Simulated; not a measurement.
Complexes named by SMILES, class: pairs bound by 3 to 10 kcal/mol. Minima from B3LYP-D3(BJ)/def2-TZVP or GFN2-xTB; rigid monomers, counterpoise; PBE, r2SCAN and the hybrid carry no dispersion term, wB97M-V holds VV10.

Differences count from MP2/CBS(aug-cc-pV(D+d)Z, aug-cc-pV(T+d)Z) + ΔCCSD(T)/aug-cc-pV(D+d)Z; MP2/CBS(aug-cc-pVDZ, aug-cc-pVTZ) + ΔCCSD(T)/aug-cc-pVDZ, levels with limits of their own (frozen cores; CBS by X⁻³).

Computed with the unnamed code, PySCF. Each number belongs to the level named with it.

How rows were picked: at random from our runs on main-group systems up to Kr with small T1, no raised doubt and a triple-zeta or limit CCSD(T) value.

The interaction energy (kcal/mol):

```tsv
system	comparison level
[OH][AlH][OH] ··· O	-5.14
OB(O)O ··· O	-8.87
[OH][GeH3] ··· N	-7.43
OB(O)O ··· F	-8.59
[C-]#[NH+] ··· CO	-9.09
C[Se]C ··· F	-7.64
```

Question: How does PBE/def2-TZVPPD fare on these: sign and size of its difference for each, and how do r2SCAN/def2-TZVPPD, B3LYP/def2-TZVPPD, wB97M-V/def2-TZVPPD, B3LYP/6-31G*, B3LYP/6-31G* (no counterpoise) compare on average?

Answer: PBE less the value above: C[Se]C ··· F -1.32; OB(O)O ··· O 0.70; [OH][GeH3] ··· N -0.33; [C-]#[NH+] ··· CO 0.32; OB(O)O ··· F -0.17; [OH][AlH][OH] ··· O -0.02 kcal/mol. PBE lies above in 2 of 6; its largest difference is -1.32 kcal/mol (C[Se]C ··· F), its smallest -0.02 kcal/mol ([OH][AlH][OH] ··· O). Over these rows, PBE/def2-TZVPPD: mean signed -0.135, mean absolute 0.476, median absolute 0.325; r2SCAN/def2-TZVPPD: mean signed -0.525, mean absolute 0.525, median absolute 0.364; B3LYP/def2-TZVPPD: mean signed 0.562, mean absolute 0.562, median absolute 0.636; wB97M-V/def2-TZVPPD: mean signed -0.248, mean absolute 0.248, median absolute 0.188; B3LYP/6-31G*: mean signed -0.326, mean absolute 0.916, median absolute 1.132; B3LYP/6-31G* (no counterpoise): mean signed -2.324, mean absolute 2.324, median absolute 2.525 kcal/mol.

Row by row, each level less the value above:

```json
[
 {"system": "C[Se]C ··· F", "r2SCAN/def2-TZVPPD": "-1.60", "B3LYP/def2-TZVPPD": "0.21", "wB97M-V/def2-TZVPPD": "-0.53", "B3LYP/6-31G*": "1.51", "B3LYP/6-31G* (no counterpoise)": "-0.85"},
 {"system": "OB(O)O ··· O", "r2SCAN/def2-TZVPPD": "-0.13", "B3LYP/def2-TZVPPD": "1.10", "wB97M-V/def2-TZVPPD": "-0.24", "B3LYP/6-31G*": "-1.16", "B3LYP/6-31G* (no counterpoise)": "-3.54"},
 {"system": "[OH][GeH3] ··· N", "r2SCAN/def2-TZVPPD": "-0.42", "B3LYP/def2-TZVPPD": "0.77", "wB97M-V/def2-TZVPPD": "-0.07", "B3LYP/6-31G*": "-1.11", "B3LYP/6-31G* (no counterpoise)": "-3.14"},
 {"system": "[C-]#[NH+] ··· CO", "r2SCAN/def2-TZVPPD": "-0.08", "B3LYP/def2-TZVPPD": "0.73", "wB97M-V/def2-TZVPPD": "-0.12", "B3LYP/6-31G*": "-0.28", "B3LYP/6-31G* (no counterpoise)": "-2.01"},
 {"system": "OB(O)O ··· F", "r2SCAN/def2-TZVPPD": "-0.61", "B3LYP/def2-TZVPPD": "0.03", "wB97M-V/def2-TZVPPD": "-0.39", "B3LYP/6-31G*": "0.26", "B3LYP/6-31G* (no counterpoise)": "-1.36"},
 {"system": "[OH][AlH][OH] ··· O", "r2SCAN/def2-TZVPPD": "-0.31", "B3LYP/def2-TZVPPD": "0.54", "wB97M-V/def2-TZVPPD": "-0.14", "B3LYP/6-31G*": "-1.18", "B3LYP/6-31G* (no counterpoise)": "-3.04"}
]
```
